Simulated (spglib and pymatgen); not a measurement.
Space group I-42d (No. 122); a = 6.312 Å, b = 6.312 Å, c = 12.686 Å, α = 90.00°, β = 90.00°, γ = 90.00°

| atom | site | symmetry | x | y | z |
|---|---|---|---|---|---|
| Zn | 4a | -4.. | 0.0000 | 0.0000 | 0.0000 |
| Sn | 4b | -4.. | 0.0000 | 0.0000 | 0.5000 |
| Sb | 8d | .2. | 0.2500 | 0.2758 | 0.3750 |

Do the factor-group analysis of the Γ-point phonons.

Point group -42m, 8 atoms in the primitive cell, 24 modes. Γ = A1 + 2A2 + 3B1 + 4B2 + 7E. Acoustic: B2 + E. IR active: 3B2 + 6E. Raman active: A1 + 3B1 + 3B2 + 6E. Silent: 2A2. (Labels as in phonopy's character tables, standard setting.)

The structure is the DFT-relaxed one (GGA, GGA+U or r2SCAN) of Materials Project entry mp-4756. By spglib and pymatgen, symprec 0.01 Å.
